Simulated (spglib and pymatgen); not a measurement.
Film: Co(BW)3, Cmcm (No. 63), a = 3.1682 Å, b = 8.4225 Å, c = 10.7389 Å, α = β = γ = 90.00°.

Substrate: Si, Fd-3m, origin choice 1 (No. 227), a = b = c = 5.4437 Å, α = β = γ = 90.00°; face (110).

### Question
Find a small coincidence cell for low-index faces of Co(BW)3 on Si (110), and its misfit.

### Answer
This is not unique; one that fits is lattice matching after Zur and McGill, cells up to 250 Å², about 3 % in length and 1 % in angle, strain as put on the film; geometry alone, chemistry at the interface ignored.

| film face | film meshes | substrate meshes | area (Å²) | side 1 (Å) | side 2 (Å) | angle (°) | strain 1 (%) | strain 2 (%) |
|---|---|---|---|---|---|---|---|---|
| (100) | none | – | – | – | – | – | – | – |
| (010) | 5 | 8 | 167.6 | 10.89 | 15.40 | 90.0 | +1.4 | -2.8 |
| (001) | none | – | – | – | – | – | – | – |
| (110) | none | – | – | – | – | – | – | – |

Si: Structure: Materials Project mp-149, relaxed with DFT.

Coordinates from mp-27768 of the Materials Project (computed, not measured). (spglib and pymatgen; tolerance 0.01 Å.)
